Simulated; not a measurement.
**Stack of Ti2NOS MXene under W2NO2 MXene, shifted by a third of the diagonal in a perpendicular field**

What dipole does a perpendicular field induce in the stack of Ti2NOS MXene under W2NO2 MXene, shifted by a third of the diagonal? A positive field points along +c.

Method: plane-wave DFT, PBE-D3(BJ), built-in PAW.

### Step 1. Set-up

The cell holds 10 atoms: 1 S, 2 Ti, 2 N, 3 O and 2 W. Its edges and angles: a = 3.041 Å, b = 3.041 Å, c = 30.983 Å, α = 90.0°, β = 90.0°, γ = 120.0°. Regions: layer 1: Ti2NOS MXene, 5 atoms (1 S, 2 Ti, 1 N and 1 O); layer 2: W2NO2 MXene, 5 atoms (2 O, 2 W and 1 N). Vacuum lies along c.

### Step 2. Relaxation

The starting cell is a guess, so the in-plane lattice and the atoms are relaxed first, with the slab cut off from its images along the normal. The program lengthens the vector along the normal by itself, so c and the volume that it reports differ from the typed ones.

input.yaml

```yaml
crystal:
  lattice:
    - [3.041324, 0.0, 0.0]
    - [-1.520662, 2.6338638451, 0.0]
    - [0.0, 0.0, 30.9826598051]
  atoms:
    - { symbol: S, position: [0.3333333333, 0.6666666667, 0.2904850667] }
    - { symbol: Ti, position: [0.6666666667, 0.3333333333, 0.3476998439] }
    - { symbol: "N", position: [0.0, 0.0, 0.3862717457] }
    - { symbol: Ti, position: [0.3333333333, 0.6666666667, 0.4248436475] }
    - { symbol: O, position: [0.6666666667, 0.3333333333, 0.4623762726] }
    - { symbol: O, position: [0.6666666667, 0.3333333333, 0.5559770164] }
    - { symbol: W, position: [0.0, 0.0, 0.5938535511] }
    - { symbol: "N", position: [0.3333333333, 0.6666666667, 0.6327459748] }
    - { symbol: W, position: [0.6666666667, 0.3333333333, 0.6716383986] }
    - { symbol: O, position: [0.0, 0.0, 0.7095149333] }
  periodic: [true, true, false]
kpoints:
  mp_grid: { grid: [12, 12, 1] }
hamiltonian:
  xc: pbe
  dispersion: d3bj
scf:
  occupations: { method: fermi_dirac, width: 0.05 }
  convergence: { dr2_threshold: 1.0e-09 }
relax:
  f_tol: 0.004
  max_steps: 90
  cell: {}
output:
  write_potential: true
  write_density: true
  volumetric_format: npy
```

Run with:

```bash
$ dft run input.yaml --threads 4 --pin off --max-ram 6144MiB --backend cpu --events-out ev --progress --plain --runs-dir out
```

Numbers of over 12 decimals in the logs are rounded to 6 here.

The log of the run:

```text
Warning: crystal.periodic: the lattice vector that does not repeat stood 0.000° off the slab's normal, 30.983 Å along it as the deck builds it. The run solves the slab on a vector along the normal, 49.765 Å long, with every atom where it was (on the deck's vector they left 18.00 Å outside them, and the widest stretch free of ions among them is 2.90 Å). A fractional position that the run reports is one of the run's ce [...]
Warning: relax.cell: scf.convergence.dr2_threshold = 1e-9 eV is looser than the 1.89321275984e-10 eV advised for a relaxation that steers and ends on the stress (1e-10 eV for each atom of the cell: 10, times the square of relax.cell.stress_2d_tol = 0.05 N/m over 23.0 Å (the atoms' height at the walk's start and 5 Å past either face), 2.176e-2 GPa, over a crystal's default 0.05). What an SCF threshold leaves in a stress goes as its square root, and in the free energy as the threshold itself, and one threshold admits the most on a small cell: [figures from the program's tests cut] Set scf.convergence.dr2_threshold to 1.89321275984e-10 eV or tighter. [rest of the remark cut]
crystal.periodic: the lattice vector that does not repeat stood 0.000° off the slab's normal, 30.983 Å along it as the deck builds it. The run solves the slab on a vector along the normal, 49.765 Å long, with every atom where it was (on the deck's vector they left 18.00 Å outside them, and the widest stretch free of ions among them is 2.90 Å). A fractional position that the run reports is one of the run's cell, which [...]
Engine: dft, aarch64-unknown-linux-gnu
Pseudopotentials: kind: paw
Pseudopotential: S, paw, valence charge 6, recommended cutoff 420 eV (normal), S.paw
Pseudopotential: Ti, paw, valence charge 12, recommended cutoff 420 eV (normal), Ti.paw
Pseudopotential: N, paw, valence charge 5, recommended cutoff 420 eV (normal), N.paw
Pseudopotential: O, paw, valence charge 6, recommended cutoff 420 eV (normal), O.paw
Pseudopotential: W, paw, valence charge 14, recommended cutoff 420 eV (normal), W.paw
Functional definition: PBE
  parameter kappa = 0.804
  parameter beta = 0.066725
  exchange = pbe_x(kappa = kappa, mu = beta*pi^2/3)
  correlation = pbe_c(beta = beta)
Crystal: 10 atoms, lattice volume = 398.642 Å³
Basis set: ecut = 420 eV, 7715 PW (Γ), exchange–correlation on 48×48×720 points (8 copies of the dense FFT grid, shifted against one another)
Bands: 53, of which v1, the nominal top of the filled ones, is band 43 counted from 1 (42 counted from 0)
Symmetry: 6 space group operations
Space group: P3m1 (ITA 156), of the structure as read, at distance tolerance 7.4e-5 Å
k-points: 19 of 144 (time reversal used)
Non-local potential: S, projectors of the file, l = 0: 2, l = 1: 2, l = 2: 2
Non-local potential: Ti, projectors of the file, l = 0: 3, l = 1: 2, l = 2: 3, l = 3: 1
Non-local potential: N, projectors of the file, l = 0: 2, l = 1: 2, l = 2: 1
Non-local potential: O, projectors of the file, l = 0: 2, l = 1: 2, l = 2: 1
Non-local potential: W, projectors of the file, l = 0: 3, l = 1: 2, l = 2: 2, l = 3: 1
PAW form: soft (Blöchl's): semilocal exchange-correlation on the pseudo side does not see the compensation charge
PAW one-centre angular grid: S, 110 points (default); XC on 64 Gauss nodes
PAW one-centre angular grid: Ti, 590 points (default); XC on 64 Gauss nodes
PAW one-centre angular grid: N, 110 points (default); XC on 64 Gauss nodes
PAW one-centre angular grid: O, 110 points (default); XC on 64 Gauss nodes
PAW one-centre angular grid: W, 590 points (default); XC on 64 Gauss nodes
Initial density: superposition of atomic densities (neutral atoms: chi_scale 0, normalization atom), corrected by the library's trained network
Initial wavefunctions: pseudopotential atomic-orbital guess
Functional: x = pbe(κ = 0.804, μ = 0.219515), c = pbe(β = 0.066725)
SCF iter   1: F=—  HF=-29149.538567 eV  |F-HF|=—  |Δ(HF+E_count)|=         —  Δρ=9.48e-3  dr2=1.82e1  ethr=1.77e-3  ⟨swp⟩=12.2  Hψ=6829  notcnv=0  defer=2
preconditioner: auto → LDOS  [metal: Δε(μ)=0.034 eV  Ē_g=8.898 eV  σ=0.050 eV  W_gap=0.17  n_scr=32 (ndim 8)  ℏωp=13.7 eV  f_vac=0.685  D(μ)=6.68/eV (n_scr^D=26)  β→1.0]
SCF iter   2: F=—  HF=-29149.437506 eV  |F-HF|=—  |Δ(HF+E_count)|=   1.01e-1  Δρ=3.19e-3  dr2=1.41e-1  ethr=1.77e-3  ⟨swp⟩=2.5  Hψ=1325  notcnv=0  defer=20
SCF iter   3: F=—  HF=-29149.434195 eV  |F-HF|=—  |Δ(HF+E_count)|=   3.31e-3  Δρ=1.03e-3  dr2=1.11e-2  ethr=1.64e-4  ⟨swp⟩=3.2  Hψ=2067  notcnv=0  defer=29
SCF iter   4: F=—  HF=-29149.433662 eV  |F-HF|=—  |Δ(HF+E_count)|=   5.33e-4  Δρ=3.48e-4  dr2=1.72e-3  ethr=1.30e-5  ⟨swp⟩=3.6  Hψ=2385  notcnv=0  defer=25
SCF iter   5: F=—  HF=-29149.433623 eV  |F-HF|=—  |Δ(HF+E_count)|=   3.93e-5  Δρ=1.38e-4  dr2=4.03e-4  ethr=2.00e-6  ⟨swp⟩=3.1  Hψ=1885  notcnv=0  defer=25
SCF iter   6: F=—  HF=-29149.433612 eV  |F-HF|=—  |Δ(HF+E_count)|=   1.12e-5  Δρ=4.89e-5  dr2=6.31e-5  ethr=4.69e-7  ⟨swp⟩=2.8  Hψ=1672  notcnv=0  defer=25
SCF iter   7: F=—  HF=-29149.433590 eV  |F-HF|=—  |Δ(HF+E_count)|=   2.20e-5  Δρ=2.69e-5  dr2=8.19e-6  ethr=7.34e-8  ⟨swp⟩=3.1  Hψ=1863  notcnv=0  defer=25
SCF iter   8: F=—  HF=-29149.433590 eV  |F-HF|=—  |Δ(HF+E_count)|=   6.85e-7  Δρ=5.80e-6  dr2=5.52e-7  ethr=9.53e-9  ⟨swp⟩=3.1  Hψ=1910  notcnv=0  defer=25
SCF iter   9: F=—  HF=-29149.433670 eV  |F-HF|=—  |Δ(HF+E_count)|=   7.96e-5  Δρ=1.44e-6  dr2=1.76e-8  ethr=6.42e-10  ⟨swp⟩=3.4  Hψ=2102  notcnv=0  defer=25
SCF iter  10: F=—  HF=-29149.433670 eV  |F-HF|=—  |Δ(HF+E_count)|=   1.27e-7  Δρ=4.94e-7  dr2=5.63e-9  ethr=2.04e-11  ⟨swp⟩=4.1  Hψ=2509  notcnv=0  defer=25
SCF iter  11: F=-29149.433670 eV  HF=-29149.433670 eV  |F-HF|=1.06e-9  |Δ(HF+E_count)|=   1.58e-8  Δρ=2.14e-7  dr2=7.62e-10  ethr=1.16e-12  ⟨swp⟩=12.9  Hψ=10233  notcnv=0
SCF 1 converged in 11 iterations: F = -29149.433670 eV  dr2 = 7.62e-10
  greatest PAW one-centre occupation: 1.000 electrons in one spin orbital (limit 2), on the W atom at site 6 (counted from 0), in its partial waves of l = 0
relax step   1: F+E_penalty+E_count = -29149.43366996 eV  Δ(F+E_penalty+E_count) = +0.000e0 eV  max|allowed force component| = 3.045e0 eV/Å  Δτ_max = 0.0000 Å  P = -9.231 N/m  Ω = 398.642 Å³  fix = [c, alpha, beta]  reactions: c -0.000 N/m  (11 SCF iters, accepted)
Crystal: 10 atoms, lattice volume = 401.745 Å³
Basis set: ecut = 420 eV, 7823 PW (Γ), exchange–correlation on 48×48×720 points (8 copies of the dense FFT grid, shifted against one another)
Initial density: handed on by an earlier stage of this run
Initial wavefunctions: those handed on with the density
[...]
relax step  10: F+E_penalty+E_count = -29150.51791367 eV  Δ(F+E_penalty+E_count) = -2.149e-5 eV  max|allowed force component| = 7.757e-3 eV/Å  Δτ_max = 0.0006 Å  P = +0.000 N/m  Ω = 419.208 Å³  energy of the carried Pulay correction = -1.842e-2 eV  fix = [c, alpha, beta]  reactions: c +0.000 N/m  (6 SCF iters, accepted)
relax step  11: F+E_penalty+E_count = -29150.51791468 eV  Δ(F+E_penalty+E_count) = -1.009e-6 eV  max|allowed force component| = 8.248e-4 eV/Å  Δτ_max = 0.0005 Å  P = -0.001 N/m  Ω = 419.210 Å³  energy of the carried Pulay correction = -1.842e-2 eV  fix = [c, alpha, beta]  reactions: c -0.000 N/m  (6 SCF iters, accepted)
relax step  12: F+E_penalty+E_count = -29150.54245366 eV  Δ(F+E_penalty+E_count) = -2.454e-2 eV  max|allowed force component| = 1.667e-3 eV/Å  Δτ_max = 0.0000 Å  P = +0.529 N/m  Ω = 419.210 Å³  fix = [c, alpha, beta]  reactions: c +0.000 N/m  stress off target by 5.29e-1 N/m on what of the cell is left free  SCF on the basis re-selected at this cell (its energy is not comparable with the rows above)  (8 SCF iters)
relax step  13: F+E_penalty+E_count = -29150.54210220 eV  Δ(F+E_penalty+E_count) = +3.515e-4 eV  max|allowed force component| = 6.034e-3 eV/Å  Δτ_max = 0.0023 Å  P = +0.001 N/m  Ω = 419.875 Å³  energy of the carried Pulay correction = -5.690e-4 eV  fix = [c, alpha, beta]  reactions: c +0.000 N/m  (8 SCF iters, accepted)
relax step  14: F+E_penalty+E_count = -29150.54210139 eV  Δ(F+E_penalty+E_count) = +8.126e-7 eV  max|allowed force component| = 4.741e-4 eV/Å  Δτ_max = 0.0006 Å  P = -0.000 N/m  Ω = 419.878 Å³  energy of the carried Pulay correction = -5.716e-4 eV  fix = [c, alpha, beta]  reactions: c -0.000 N/m  (7 SCF iters, accepted)
iter 1 solved again at ethr=1.67e-7 eV; its pass at ethr=3.10e-3 eV (dr2=1.43e-4 eV) is discarded
SCF iter   1: F=—  HF=-29150.542718 eV  |F-HF|=—  |Δ(HF+E_count)|=         —  Δρ=1.83e-5  dr2=8.35e-8  ethr=1.67e-7  ⟨swp⟩=8.0  Hψ=12199  notcnv=0
eigensolver tolerance schedule: the retry pair's looser diagonalisation over-reported the residual by 1716.38 of it (diagonalisation noise at 0.10 of the residual, at the tolerance the schedule requests for it); recorded, not acted on — ethr = c·dr2/N_el stays at c = 1.0e-1
preconditioner: auto → LDOS  [metal: Δε(μ)=0.038 eV  Ē_g=9.108 eV  σ=0.050 eV  W_gap=0.18  n_scr=32 (ndim 8)  ℏωp=13.3 eV  f_vac=0.702  D(μ)=5.33/eV (n_scr^D=24)  β→1.0]
SCF iter   2: F=—  HF=-29150.542770 eV  |F-HF|=—  |Δ(HF+E_count)|=   5.23e-5  Δρ=3.90e-6  dr2=5.67e-8  ethr=9.71e-11  ⟨swp⟩=7.2  Hψ=4661  notcnv=0
SCF iter   3: F=—  HF=-29150.542767 eV  |F-HF|=—  |Δ(HF+E_count)|=   3.39e-6  Δρ=1.60e-6  dr2=1.27e-8  ethr=6.60e-11  ⟨swp⟩=3.0  Hψ=1879  notcnv=0
SCF iter   4: F=—  HF=-29150.542769 eV  |F-HF|=—  |Δ(HF+E_count)|=   1.94e-6  Δρ=6.63e-7  dr2=1.59e-9  ethr=1.48e-11  ⟨swp⟩=3.6  Hψ=2114  notcnv=0
SCF iter   5: F=-29150.542770 eV  HF=-29150.542770 eV  |F-HF|=1.95e-7  |Δ(HF+E_count)|=   1.28e-6  Δρ=2.64e-7  dr2=4.17e-10  ethr=1.16e-12  ⟨swp⟩=21.4  Hψ=10731  notcnv=0
SCF 15 converged in 5 iterations: F = -29150.542770 eV  dr2 = 4.17e-10
relax step  15: F+E_penalty+E_count = -29150.54277009 eV  Δ(F+E_penalty+E_count) = -6.687e-4 eV  max|allowed force component| = 4.408e-4 eV/Å  Δτ_max = 0.0000 Å  P = +0.005 N/m  Ω = 419.878 Å³  fix = [c, alpha, beta]  reactions: c +0.000 N/m  stress off target by 5.36e-3 N/m on what of the cell is left free  SCF on the basis re-selected at this cell (its energy is not comparable with the rows above)  (5 SCF iters)
basis re-selected at this cell: Δ(F+E_penalty+E_count) = -6.687e-4 eV, ΔP = +0.006 N/m vs the last step (what re-selecting the basis moved, of the pressure what is left beyond the Pulay correction that the steps carried, after the strain that the cell walked since its last selection, with what the two solves' SCF thresholds leave and, on support functions, any second-order correction that the steps lacked; it is no m [...]
WARN: The output density's exchange-correlation potential varies sharply where the density is thin. Do not read a vacuum level from v_tot or v_xc, or from such a field of the output density. On a cell that repeats whose density bears no net charge and no dipole along the vacuum's axis use v_es (v_loc + v_h of the components); under efield.dipole_correction with no amplitude use v_es + v_field, which holds any externa [...]
SCF converged after 5 iterations
Free energy (F): -29150.542770 eV
Harris-Foulkes:  -29150.542770 eV  (|F-HF|=1.95e-7)
Internal energy: -29150.499656 eV  (E = F + TS)
E sigma→0 (E₀):  -29150.521213 eV
Entropy (-TS):   -0.043114 eV (-4.311 meV/atom)
Fermi energy:    -5.558405 eV
--- Per-component energies (eV) ---
  E_band       = -2304.572931
  E_kinetic    = 2349.099079
  E_local      = -634108.564936  (includes V_loc(G=0)·N_el)
  E_nonlocal   = 275.333341
  E_hartree    = 315583.318899
  E_xc         = -1171.386724
  E_vxc        = -1249.508635  (∫ρ·V_xc dr)
  E_paw        = -20546.401503  (= ΣΔE_a)
  E_vpaw       = -737.580273  (= ΣTr[D̂ρ^β])
  E_aug_tail   = 0.007656  (compensation charges beyond the density's cutoff)
  E_ewald      = 308470.959774
  E_disp       = -2.865241  (pairwise vdW)
  E_smearing   = -0.043114  (= −TS)
  E_closure    = 0.000000  (closes the sum)
  Σ components = -29150.542770   (vs F -29150.542770, Δ=0.00e0)
--- Forces (eV/Å), atoms counted from 1 ---
  atom   1  S      0.00000000    -0.00000000    -0.00001133
  atom   2  Ti     0.00000000     0.00000000     0.00020023
  atom   3  N     -0.00000000     0.00000000    -0.00018600
  atom   4  Ti     0.00000000     0.00000000     0.00044160
  atom   5  O      0.00000000     0.00000000    -0.00023618
  atom   6  O      0.00000000    -0.00000000     0.00008319
  atom   7  W     -0.00000000    -0.00000000    -0.00035189
  atom   8  N      0.00000000     0.00000000    -0.00003127
  atom   9  W      0.00000000     0.00000000    -0.00000882
  atom  10  O     -0.00000000     0.00000000     0.00010870
  max |Σ_I F_I| component: 8.23e-6 eV/Å
--- 2D stress c σ (N/m, compression-positive) ---
        0.005364       0.000000      -0.000000
        0.000000       0.005364      -0.000000
       -0.000000      -0.000000       0.000000
  P = ½ c Tr σ = 0.0054 N/m
--- Band table (eV; the first three rows and the last of 19) ---
  k-point 0: bands = [... 39 lower, -7.6836, -6.5269, -5.7897, -5.7897, -5.5358, -5.5358, -4.9723, -4.6980, ... 6 higher]
  k-point 1: bands = [... 39 lower, -7.6394, -6.5602, -6.3942, -6.1750, -5.4297, -5.1323, -4.7800, -4.6113, ... 6 higher]
  k-point 2: bands = [... 39 lower, -7.3493, -6.9860, -6.5233, -6.3468, -5.6562, -4.8418, -4.4789, -4.3655, ... 6 higher]
  k-point 18: bands = [... 39 lower, -8.2403, -6.7554, -6.7389, -6.5113, -4.8954, -4.8180, -4.1086, -3.7919, ... 6 higher]
  the weakly bound empty levels are not read free of the cell's end (no_gap_told)
--- Relaxed structure (13 steps of the walk, 12 accepted, 2 SCFs on fresh bases) ---
  F+E_penalty+E_count = -29150.54277009 eV   max|allowed force component| = 4.408e-4 eV/Å   (the final SCF, on the basis selected at the relaxed cell)
  cell:  # Å, volume = 419.8776 Å³
    - [3.121279, 0, 0]
    - [-1.560640, 2.703107, 0]
    - [0, 0, 49.765320]
  atoms:
    - { symbol: S, position: [0.333333, 0.666667, 0.190329] }
    - { symbol: Ti, position: [0.666667, 0.333333, 0.221440] }
    - { symbol: N, position: [1.1199148184402284e-17, 5.551115123045003e-18, 0.245300] }
    - { symbol: Ti, position: [0.333333, 0.666667, 0.270061] }
    - { symbol: O, position: [0.666667, 0.333333, 0.287674] }
    - { symbol: O, position: [0.666667, 0.333333, 0.346521] }
    - { symbol: W, position: [3.1761231014749942e-18, 5.551115123044908e-18, 0.367910] }
    - { symbol: N, position: [0.333333, 0.666667, 0.389000] }
    - { symbol: W, position: [0.666667, 0.333333, 0.410033] }
    - { symbol: O, position: [-6.951489385259658e-18, 5.5511151230449e-18, 0.431556] }
```

Elapsed: 3.7 min, on 4 threads of Arm Neoverse V2, shared host; peak memory 1.1 GiB; 15 min of CPU time.

This run has no spin polarisation, although Ti can carry a moment.

Relaxation path:

```tsv
step	energy less that of the first step (eV)	largest force component (eV/Å)	volume (Å³)
1	0.0000	3.0448	398.64
2	-0.6356	1.0782	401.74
3	-0.9658	1.4687	410.38
4	-0.5921	4.2531	423.04
5	-1.0524	0.2811	423.83
6	-1.0730	0.2636	418.18
7	-1.0844	0.0448	418.56
8	-1.0841	0.0169	419.28
9	-1.0842	0.0111	419.23
10	-1.0842	0.0078	419.21
11	-1.0842	0.0008	419.21
12*	-1.1088	0.0017	419.21
13	-1.1084	0.0060	419.87
14	-1.1084	0.0005	419.88
15*	-1.1091	0.0004	419.88
```

Relaxation steps marked * repeat the geometry before them on a plane-wave basis chosen anew for their cell, so energy and pressure can jump there. Relaxation step 4 was tried and not accepted.

Forces are held to the 6 operations that the run works with; a distortion that breaks them can't arise in this run.

```tsv
cell as run	before	after	change
a (Å)	3.041	3.121	+2.6 %
b (Å)	3.041	3.121	+2.6 %
```

The atoms that moved most (Å, along periodic axes as changes of fractional coordinates times the final cell, across vacuum about the mean position):

```tsv
atom	dx	dy	dz	length
O10	0.000	0.000	-0.506	0.506
S1	0.000	0.000	0.472	0.472
W9	0.000	0.000	-0.404	0.404
Ti4	0.000	0.000	0.277	0.277
Ti2	0.000	0.000	0.247	0.247
N8	0.000	0.000	-0.245	0.245
N3	0.000	0.000	0.240	0.240
W7	0.000	0.000	-0.090	0.090
```

This step gave:

| Property | Result |
| --- | --- |
| energy at zero smearing | -29150.5212 eV |

The lattice constant a goes from 3.041 to 3.121 Å.

(Part 1 of 3 ends here.)

[Logs are printed without paths, hosts, clocks, repeated set-up lines and the standing remarks that a program may print on its own settings, such as how far it seeks lower states.]

[Hosts, paths, dates, database ids (printed as entryN), source tags and the programs' standing remarks are cut or masked in the printed files.]

[Maps of the electrostatic potential energy from the program leave out the sawtooth potential of an applied field or a dipole correction, so their vacuum need not be flat; planar profiles and work functions include it.]
